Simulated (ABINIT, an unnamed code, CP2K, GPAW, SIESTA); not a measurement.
# One structure in several programs: VPt2 (P1, 3 atoms in the cell)

Self-consistent single point.

```
VPt2
1.0
   -1.36111     1.90240     4.18454
    1.36111    -1.90240     4.18454
    1.36111     1.90240    -4.18454
V Pt
1 2
Direct
  0.99544   0.01127   0.01046
  0.67923   0.64593   0.99834
  0.32533   0.34280   0.99120
```

Shared settings, as the unnamed code writes them: kpoints.mp_grid.grid = 5 7 8; scf.occupations.method = gaussian; scf.occupations.width = 0.136 eV. Potentials and cutoffs stand in the table.

```
code                                                                                                                            model  pressure (GPa)  largest force (eV/Å)       cutoff
------  -----------------------------------------------------------------------------------------------------------------------------  --------------  --------------------  -----------
GPAW                                                                            PBEsol, GPAW PAW datasets PBEsol (made by gpaw-setup)           -3.54                 1.185       800 eV
SIESTA  GGA PBEsol, numerical atomic orbitals TZP, PseudoDojo PBEsol standard norm-conserving potentials (rewritten from UPF to PSML)           -7.54                 1.386  grid 400 Ry
unnamed                                                                                               PBEsol, PAW files made with PBE           -4.17                 1.202      default
CP2K                                                       PBEsol, GPW, DZVP-MOLOPT-SR-GTH basis, GTH-PBE potentials (GTH_POTENTIALS)           -3.65                 1.259  grid 600 Ry
ABINIT                                                                             PBEsol, PAW (JTH v2.0 PBE PAW, files made for PBE)           -2.82                 1.248        30 Ha
```

Size of the force on each atom (eV/Å): Sizes of forces hide their directions.

```csv
code,V1,Pt2,Pt3
GPAW,0.291,1.185,0.997
SIESTA,0.300,1.386,1.190
unnamed code,0.285,1.202,1.019
CP2K,0.297,1.259,1.067
ABINIT,0.290,1.248,1.060
```

On the unnamed code's run: spin-orbit coupling is off. Spin polarisation is off.

The spread over the programs that give each value: pressure within 4.72 GPa; largest force within 0.201 eV/Å.

SIESTA and CP2K use small atom-centred bases, whose incompleteness enters pressures, forces and empty levels differently from a plane-wave cutoff. The unnamed code's pressure is given at a fixed set of plane waves, as the other plane-wave codes print theirs; with its correction for the finite basis it is -4.07 GPa. In the pressure, SIESTA (by 4.00) lies more than 1 GPa from the median of the plane-wave programs. In the force vectors, SIESTA (by 0.188) lies more than 0.08 eV/Å from the median of the plane-wave programs.

The starting cell comes from a database of computed structures (which also holds hypothetical and non-ambient phases and stackings), without a prior relaxation at this level. Its atoms were displaced at random from the sites of space group no. 71.

Keys are those of the unnamed code.
